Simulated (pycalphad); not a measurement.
CALPHAD calculation (pycalphad, COST 507 light-alloy database (1999)), 1 atm. The database dates from 1999; later assessments differ in places, in temperatures and in the compounds included. Kinetics are ignored, which matters at the lower temperatures.

Al-1.917Zn (wt.%): equilibrium cooling sequence

```
T (K)  phases above  phases below
-----  ------------  ------------
930.3        liquid  fcc + liquid
925.9  fcc + liquid           fcc
```

Changes were sought between steps of 25 K, so a narrower field can be missed.
